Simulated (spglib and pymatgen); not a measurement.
**Rb2YTlF6 in Fm-3m**

Space group Fm-3m (No. 225); a = 9.7198 Å, b = 9.7198 Å, c = 9.7198 Å, α = 90.00°, β = 90.00°, γ = 90.00°

```csv
atom,site,symmetry,x,y,z
Rb,8c,-43m,0.2500,0.2500,0.2500
Y,4a,m-3m,0.0000,0.0000,0.0000
Tl,4b,m-3m,0.5000,0.5000,0.5000
F,24e,4m.m,0.0000,0.0000,0.2250
```

### Question
Expand the sites to the full conventional cell.

### Answer
40 atoms, in fractional coordinates:

```csv
atom,x,y,z
Rb,0.2500,0.2500,0.2500
Rb,0.2500,0.2500,0.7500
Rb,0.2500,0.7500,0.2500
Rb,0.2500,0.7500,0.7500
Rb,0.7500,0.2500,0.2500
Rb,0.7500,0.2500,0.7500
Rb,0.7500,0.7500,0.2500
Rb,0.7500,0.7500,0.7500
Y,0.0000,0.0000,0.0000
Y,0.0000,0.5000,0.5000
Y,0.5000,0.0000,0.5000
Y,0.5000,0.5000,0.0000
Tl,0.0000,0.0000,0.5000
Tl,0.0000,0.5000,0.0000
Tl,0.5000,0.0000,0.0000
Tl,0.5000,0.5000,0.5000
F,0.0000,0.0000,0.2250
F,0.0000,0.0000,0.7750
F,0.0000,0.2250,0.0000
F,0.0000,0.2750,0.5000
F,0.0000,0.5000,0.2750
F,0.0000,0.5000,0.7250
F,0.0000,0.7250,0.5000
F,0.0000,0.7750,0.0000
F,0.2250,0.0000,0.0000
F,0.2250,0.5000,0.5000
F,0.2750,0.0000,0.5000
F,0.2750,0.5000,0.0000
F,0.5000,0.0000,0.2750
F,0.5000,0.0000,0.7250
F,0.5000,0.2250,0.5000
F,0.5000,0.2750,0.0000
F,0.5000,0.5000,0.2250
F,0.5000,0.5000,0.7750
F,0.5000,0.7250,0.0000
F,0.5000,0.7750,0.5000
F,0.7250,0.0000,0.5000
F,0.7250,0.5000,0.0000
F,0.7750,0.0000,0.0000
F,0.7750,0.5000,0.5000
```

Structure: Materials Project mp-1113925, relaxed with DFT. By spglib and pymatgen, symprec 0.01 Å.
